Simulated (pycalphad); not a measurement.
Source of the numbers: pycalphad with the COST 507 light-alloy database (1999); pressure 1 atm. These are 1990s assessments: newer ones move some temperatures and phases. Kinetics are ignored, which matters at the lower temperatures.

### Question
How does the equilibrium phase assembly of Ti-48.64Fe (wt.%) change on cooling from 2150 K to 500 K?

### Answer
| T (K) | phases above | phases below |
|---|---|---|
| 1578.5 | liquid | FETI + liquid |
| 1349.3 | FETI + liquid | bcc + FETI |
| 849.4 | bcc + FETI | FETI + hcp |
Changes were sought between steps of 50 K, so a narrower field can be missed.

Database names, with the compositions (at.%) that they take in these runs: FETI: Ti 50 Fe 50.
